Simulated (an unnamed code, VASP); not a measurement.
# TlGa in two plane-wave programs

Wanted: the spread between two codes on one cell, functional and k mesh. The cell is invented: other elements were put on sites of a known structure type. It may not be a known or stable phase. The cell is taken from a series of VASP runs on this material, whose earlier steps may have relaxed, scaled or displaced it; both programs get it as it stands.

Calculated with the unnamed code; plane waves, with VASP 6.6.1 beside it; single point at PBE.

### 1. Set-up

Symmetry: Fm-3m, No. 225, cubic system. The conventional cell has a = 5.986 Å, b = 5.986 Å, c = 5.986 Å, α = 90.00°, β = 90.00°, γ = 90.00°. Tl has 6 Ga at 2.99 Å nearest. Nearest to Ga lie 6 Tl at 2.99 Å. Farther neighbours are not listed.

### 2. VASP: single point, PBE

A single point gives forces, pressure and levels at one fixed geometry, so differences don't come from the geometry; what else differs is listed under the comparison.

Lines of VASP's logs that name or quote its potential files are left out.

Input file INCAR:

```
SYSTEM = TlGa
PREC = Accurate
ENCUT = 400
EDIFF = 1E-06
NELM = 100
ISMEAR = -1
SIGMA = 0.05
LREAL = .FALSE.
ALGO = Normal
GGA = PE
LORBIT = 11
LWAVE = .FALSE.
LCHARG = .TRUE.
ISIF = 2
LELF = .TRUE.
LVHAR = .TRUE.
```

Input file POSCAR:

```
TlGa
1.0
    0.0000000000      2.9929175731      2.9929175731
    2.9929175731      0.0000000000      2.9929175731
    2.9929175731      2.9929175731      0.0000000000
Tl Ga
1 1
Direct
    0.0000000000      0.0000000000      0.0000000000
    0.5000000000      0.5000000000      0.5000000000
```

Input file KPOINTS:

```
Automatic mesh
0
Gamma
8 8 8
0 0 0
```

Potentials, in the order of the species: Tl_d and Ga_d (PBE family, release 64).

The run is started by

```
mpirun -np 1 vasp_std
```

Numbers of over 12 decimals in the logs are rounded to 6 here.

Output:

```text
[banner, memory and clock lines left out]
running    1 mpi-ranks, on    1 nodes
 distrk:  each k-point on    1 cores,    1 groups
 distr:  one band on    1 cores,    1 groups

 POSCAR found type information on POSCAR TlGa
 POSCAR found :  2 types and       2 ions
 LDA part: xc-table for (Slater+PW92), standard interpolation
 POSCAR, INCAR and KPOINTS ok, starting setup
 FFT: planning ... GRIDC
 FFT: planning ... GRID_SOFT
 FFT: planning ... GRID
 WAVECAR not read
 entering main loop
       N       E                     dE             d eps       ncg     rms          rms(c)
DAV:   1     0.132847737181E+03    0.13285E+03   -0.11962E+04   994   0.179E+03
DAV:   2     0.177806190604E+01   -0.13107E+03   -0.12879E+03  1037   0.347E+02
DAV:   3    -0.471490049783E+01   -0.64930E+01   -0.64707E+01  1127   0.782E+01
DAV:   4    -0.480355280723E+01   -0.88652E-01   -0.88620E-01  1111   0.923E+00
DAV:   5    -0.480581039254E+01   -0.22576E-02   -0.22575E-02  1299   0.135E+00    0.275E+00
DAV:   6    -0.476133916802E+01    0.44471E-01   -0.10181E-01  1114   0.324E+00    0.193E+00
DAV:   7    -0.475591771048E+01    0.54215E-02   -0.32417E-02  1126   0.167E+00    0.821E-01
DAV:   8    -0.475566887243E+01    0.24884E-03   -0.23796E-03  1092   0.487E-01    0.830E-02
DAV:   9    -0.475566172426E+01    0.71482E-05   -0.52848E-05  1348   0.800E-02    0.139E-02
DAV:  10    -0.475567125686E+01   -0.95326E-05   -0.95067E-06  1081   0.221E-02    0.643E-03
DAV:  11    -0.475567091450E+01    0.34237E-06   -0.17037E-07   672   0.356E-03
   1 F= -.47556709E+01 E0= -.47524075E+01  d E =-.652685E-02
```

Hardware: 1 MPI rank of Intel Xeon Platinum 8488C (Sapphire Rapids), shared host.

OUTCAR, selected parts (step 2):

```text
ion  position               nearest neighbor table
   1  0.000  0.000  0.000-   2 2.99   2 2.99   2 2.99   2 2.99   2 2.99   2 2.99
   2  0.500  0.500  0.500-   1 2.99   1 2.99   1 2.99   1 2.99   1 2.99   1 2.99

  LATTYP: Found a face centered cubic cell.
 ALAT       =     5.9858351462

 Subroutine GETGRP returns: Found 48 space group operations
 (whereof 48 operations were pure point group operations)

The static configuration has the point symmetry O_h .

 Found     29 irreducible k-points:

   k-points           NKPTS =     29   k-points in BZ     NKDIM =     29   number of bands    NBANDS=     17

   dimension x,y,z NGX =    28 NGY =   28 NGZ =   28
   dimension x,y,z NGXF=    56 NGYF=   56 NGZF=   56

   ENCUT  =  400.0 eV  29.40 Ry    5.42 a.u.   6.90  6.90  6.90*2*pi/ulx,y,z

   NELECT =      26.0000    total number of electrons

 k-points in reciprocal lattice and weights: Automatic mesh
   0.00000000  0.00000000  0.00000000       0.002
   0.12500000  0.00000000  0.00000000       0.016
   0.25000000  0.00000000  0.00000000       0.016
   0.37500000  0.00000000  0.00000000       0.016
   0.50000000  0.00000000  0.00000000       0.008
   0.12500000  0.12500000  0.00000000       0.012
   0.25000000  0.12500000  0.00000000       0.047
   0.37500000  0.12500000  0.00000000       0.047
   0.50000000  0.12500000  0.00000000       0.047
[...]
-0.37500000  0.50000000  0.12500000       0.023
  -0.25000000  0.50000000  0.25000000       0.012

 average (electrostatic) potential at core
       1 -84.6855       2 -65.5745

 E-fermi :   4.9733

 k-point     1 :       0.0000    0.0000    0.0000
  band No.  band energies     occupation
    ...
      7      -6.4597      2.00000
      8      -6.4597      2.00000
      9      -6.4454      2.00000
     10      -6.4454      2.00000
     11      -4.8492      2.00000
     12       5.8331      0.00000
     13       7.0193      0.00000
     14       7.0193      0.00000
     15       7.0193      0.00000
     16      12.6099      0.00000
    ...

 k-point     2 :       0.1250    0.0000    0.0000
  band No.  band energies     occupation
    ...
      8      -6.4628      2.00000
      9      -6.4463      2.00000
     10      -6.4463      2.00000
     11      -4.6462      2.00000
     12       4.2902      2.00000
     13       7.0633      0.00000
     14       7.0633      0.00000
     15       8.0374      0.00000
     16      11.5012      0.00000
     17      11.7498      0.00000

 k-point     3 :       0.2500    0.0000    0.0000
  band No.  band energies     occupation
    ...
      8      -6.4742      2.00000
      9      -6.4217      2.00000
     10      -6.4217      2.00000
     11      -4.0334      2.00000
     12       2.1755      2.00000
     13       7.2312      0.00000
     14       7.2312      0.00000
     15       8.5553      0.00000
     16      10.3640      0.00000
     17      10.3881      0.00000

  Total        0.0029641      0.0029641      0.0029641      0.0000000     -0.0000000     -0.0000000
  in kB        0.0885709      0.0885709      0.0885709      0.0000000     -0.0000000     -0.0000000
  external PRESSURE =       0.0885709 kB  Pullay stress =       0.0000000 kB

  energy-cutoff  :      400.00
  volume of cell :       53.62
      direct lattice vectors                 reciprocal lattice vectors
     0.000000000  2.992917573  2.992917573    -0.167061066  0.167061066  0.167061066
     2.992917573  0.000000000  2.992917573     0.167061066 -0.167061066  0.167061066
     2.992917573  2.992917573  0.000000000     0.167061066  0.167061066 -0.167061066

 POSITION                                       TOTAL-FORCE (eV/Angst)
 -----------------------------------------------------------------------------------
      0.00000      0.00000      0.00000        -0.000000      0.000000      0.000000
      2.99292      2.99292      2.99292         0.000000     -0.000000     -0.000000
 -----------------------------------------------------------------------------------
    total drift:                                0.000000      0.000000      0.000000

  FREE ENERGIE OF THE ION-ELECTRON SYSTEM (eV)
  ---------------------------------------------------
  free  energy   TOTEN  =        -4.7556709145 eV

  energy  without entropy=       -4.7491440631  energy(sigma->0) =       -4.75240749

 total charge
# of ion       s       p       d       tot
------------------------------------------
    1        1.139   0.468   9.631  11.238
    2        1.066   0.486   9.934  11.486
--------------------------------------------------
tot          2.205   0.954  19.565  22.724

[... 3 further parts left out ...]
```

The run ends at a pressure of 0.01 GPa.

### 3. The unnamed code: single point, PBE

The unnamed code runs on its PAW soft_1 files.

The same cell, functional, mesh and smearing now go to the unnamed code, which takes its cutoff from its data sets.

Input file input.yaml:

```yaml
crystal:
  lattice:
    - [0.0, 2.9929175731, 2.9929175731]
    - [2.9929175731, 0.0, 2.9929175731]
    - [2.9929175731, 2.9929175731, 0.0]
  atoms:
    - { symbol: Tl, position: [0.0, 0.0, 0.0] }
    - { symbol: Ga, position: [0.5, 0.5, 0.5] }
hamiltonian:
  xc: pbe
  pseudopotentials: { kind: paw, paw: { folder: soft_1 } }
kpoints:
  mp_grid: { grid: [8, 8, 8] }
scf:
  occupations: { method: fermi_dirac, width: 0.05 }
  n_extra_bands: 4
output:
  forces: true
  stress: true
  eigenvalues: true
```

The run is started by

```
dft run input.yaml --threads 2 --pin off --max-ram 4608MiB --backend cpu --events-out ev --progress --plain --runs-dir out
```

Output:

```text
scf.n_extra_bands = 4 over 13 filled bands (N_el = 26.0): the run solves 17 bands
Engine: dft, aarch64-unknown-linux-gnu
Pseudopotentials: kind: paw
Pseudopotential: Tl, paw, valence charge 13, recommended cutoff 420 eV (normal), soft_1/Tl.paw
Pseudopotential: Ga, paw, valence charge 13, recommended cutoff 420 eV (normal), soft_1/Ga.paw
Functional definition: PBE
  parameter kappa = 0.804
  parameter beta = 0.066725
  exchange = pbe_x(kappa = kappa, mu = beta*pi^2/3)
  correlation = pbe_c(beta = beta)
Crystal: 2 atoms, lattice volume = 53.618 Å³
Basis set: ecut = 420 eV, 1067 PW (Γ), exchange–correlation on 60×60×60 points (8 copies of the dense FFT grid, shifted against one another)
Bands: 17, of which v1, the nominal top of the filled ones, is band 13 counted from 1 (12 counted from 0)
Symmetry: 48 space group operations
Space group: Fm-3m (ITA 225), of the structure as read, at distance tolerance 3.8e-5 Å
k-points: 29 of 512
Non-local potential: Tl, projectors of the file, l = 0: 2, l = 1: 2, l = 2: 2, l = 3: 1
Non-local potential: Ga, projectors of the file, l = 0: 2, l = 1: 2, l = 2: 3, l = 3: 1
PAW form: soft (Blöchl's): semilocal exchange-correlation on the pseudo side does not see the compensation charge
PAW one-centre angular grid: Tl, 590 points (default); XC on 64 Gauss nodes
PAW one-centre angular grid: Ga, 590 points (default); XC on 64 Gauss nodes
Initial density: superposition of atomic densities (chi_scale 0.1, normalization cell, long waves kept (reshape's long-wave potential 0.00 eV rms))
Initial wavefunctions: pseudopotential atomic-orbital guess
Functional: x = pbe(κ = 0.804, μ = 0.219515), c = pbe(β = 0.066725)
SCF iter   1: F=—  HF=-15229.016485 eV  |F-HF|=—  |Δ(HF+E_count)|=         —  Δρ=1.56e-2  dr2=1.53e-1  ethr=3.10e-3  ⟨swp⟩=5.8  Hψ=2394  notcnv=0
preconditioner: auto → none  [insulator: Δε(μ)=0.206 eV  Ē_g=14.597 eV  σ=0.050 eV  W_gap=0.76  n_scr=14 (ndim 8)  ℏωp=25.9 eV  f_vac=0.000  D(μ)=0.68/eV (n_scr^D=0)  ε∞_Penn≈4.1]
SCF iter   2: F=—  HF=-15228.965857 eV  |F-HF|=—  |Δ(HF+E_count)|=   5.06e-2  Δρ=7.83e-3  dr2=1.13e-2  ethr=5.88e-4  ⟨swp⟩=2.2  Hψ=1217  notcnv=0  defer=6
SCF iter   3: F=—  HF=-15228.965354 eV  |F-HF|=—  |Δ(HF+E_count)|=   5.02e-4  Δρ=3.38e-3  dr2=3.24e-3  ethr=4.34e-5  ⟨swp⟩=2.0  Hψ=987  notcnv=0  defer=6
SCF iter   4: F=—  HF=-15228.967237 eV  |F-HF|=—  |Δ(HF+E_count)|=   1.88e-3  Δρ=1.39e-3  dr2=5.10e-4  ethr=1.25e-5  ⟨swp⟩=2.0  Hψ=939  notcnv=0  defer=6
SCF iter   5: F=—  HF=-15228.967534 eV  |F-HF|=—  |Δ(HF+E_count)|=   2.97e-4  Δρ=3.69e-4  dr2=6.51e-5  ethr=1.96e-6  ⟨swp⟩=2.0  Hψ=861  notcnv=0  defer=6
SCF iter   6: F=—  HF=-15228.967520 eV  |F-HF|=—  |Δ(HF+E_count)|=   1.43e-5  Δρ=3.82e-5  dr2=3.95e-7  ethr=2.50e-7  ⟨swp⟩=2.0  Hψ=715  notcnv=0  defer=6
SCF iter   7: F=-15228.967520 eV  HF=-15228.967520 eV  |F-HF|=2.44e-9  |Δ(HF+E_count)|=   1.56e-7  Δρ=2.58e-6  dr2=1.28e-9  ethr=3.85e-10  ⟨swp⟩=5.8  Hψ=2311  notcnv=0
SCF 1 converged in 7 iterations: F = -15228.967520 eV  dr2 = 1.28e-9
  greatest PAW one-centre occupation: 0.995 electrons in one spin orbital (limit 2), on the Ga atom at site 1 (counted from 0), in its partial waves of l = 2
SCF converged after 7 iterations
Free energy (F): -15228.967520 eV
Harris-Foulkes:  -15228.967520 eV  (|F-HF|=2.44e-9)
Internal energy: -15228.961003 eV  (E = F + TS)
E sigma→0 (E₀):  -15228.964262 eV
Entropy (-TS):   -0.006516 eV (-3.258 meV/atom)
Fermi energy:    8.598488 eV
--- Per-component energies (eV) ---
  E_band       = -65.505857
  E_kinetic    = 376.555299
  E_local      = -2346.241685  (includes V_loc(G=0)·N_el)
  E_nonlocal   = 216.011725
  E_hartree    = 1249.598306
  E_xc         = -249.019555
  E_vxc        = -178.746012  (∫ρ·V_xc dr)
  E_paw        = -12168.859391  (= ΣΔE_a)
  E_vpaw       = -632.281721  (= ΣTr[D̂ρ^β])
  E_aug_tail   = -0.000253  (compensation charges beyond the density's cutoff)
  E_ewald      = -2307.005450
  E_smearing   = -0.006516  (= −TS)
  E_closure    = -0.000000  (closes the sum)
  Σ components = -15228.967520   (vs F -15228.967520, Δ=0.00e0)
--- Forces (eV/Å), atoms counted from 1 ---
  atom   1  Tl    -0.00000000     0.00000000     0.00000000
  atom   2  Ga     0.00000000    -0.00000000    -0.00000000
  max |Σ_I F_I| component: 1.97e-30 eV/Å
--- Stress (GPa, compression-positive) ---
        0.184236      -0.000000       0.000000
       -0.000000       0.184236      -0.000000
        0.000000      -0.000000       0.184236
  P = ⅓ Tr σ = 0.1842 GPa (1.842 kbar)
--- Band table (eV; the first three rows and the last of 29) ---
  k-point 0: bands = [... 9 lower, -2.8192, -1.2233, 9.4652, 10.6435, 10.6435, 10.6435, 16.2377, 16.2377]
  k-point 1: bands = [... 9 lower, -2.8204, -1.0202, 7.9185, 10.6875, 10.6875, 11.6652, 15.1254, 15.3733]
  k-point 2: bands = [... 9 lower, -2.7959, -0.4072, 5.8028, 10.8552, 10.8552, 12.1828, 13.9906, 14.0112]
  k-point 28: bands = [... 9 lower, -2.7215, 2.9395, 3.7461, 6.3740, 6.3740, 12.7122, 13.3013, 16.3785]
```

Run time: 1.6 s. Hardware: 2 threads of Arm Neoverse N1, shared host; peak memory 0.29 GiB; 2.8 s of CPU time.

The run ends at a pressure of 0.18 GPa.

### 4. Differences

Known differences besides the potentials themselves: the cutoff is 420 eV in the unnamed code and 400 eV in VASP; VASP leaves aspherical gradient terms in its spheres out (LASPH is not set), the unnamed code keeps them. Total energies have different zeros and are not compared.

Both answers:

| quantity | unnamed code | VASP | difference |
| --- | --- | --- | --- |
| pressure (GPa) | 0.18 | 0.01 | +0.18 |

### 5. Outcome

```yaml
difference_in_pressure_single_point_pbe: 0.18 GPa
```

**Reading.** The difference in pressure is 0.18 GPa (single point, PBE), within the 1 GPa picked in this series as the mark of a large difference. Such differences can come from data sets, numerical settings and the points named under the comparisons, not from the functional's error against experiment.

[Lines on the potential files, build, host, timing and source positions are cut from VASP's logs without a mark.]

[Logs are printed without paths, hosts, clocks, repeated set-up lines and the standing remarks that a program may print on its own settings, such as how far it seeks lower states.]

[Hosts, paths, dates, database ids (printed as entryN), source tags and the programs' standing remarks are cut or masked in the printed files.]
